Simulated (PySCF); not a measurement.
A structure optimised at PBE-D3(BJ)/def2-SVP, used in a PySCF frequency run:

```
B
O 1 1.3970
N 1 1.3989 2 127.34
H 3 1.0179 1 122.70 2 178.81
H 3 1.0204 4 114.53 1 176.79
C 2 1.4609 1 90.66 3 -172.81
H 6 1.1113 2 111.59 1 110.17
H 6 1.1117 7 109.77 2 -123.52
C 6 1.5476 7 112.20 8 -132.14
F 9 1.3910 6 115.62 7 7.33
H 9 1.1123 10 108.68 6 -128.31
```
Charge 0, spin multiplicity 1.

Write its SMILES and formula.

NB1OC[C@@H]1F, C2H5BFNO

What are its rotational constants (standard atomic weights)?

5.1501, 3.3476, 2.1826 GHz
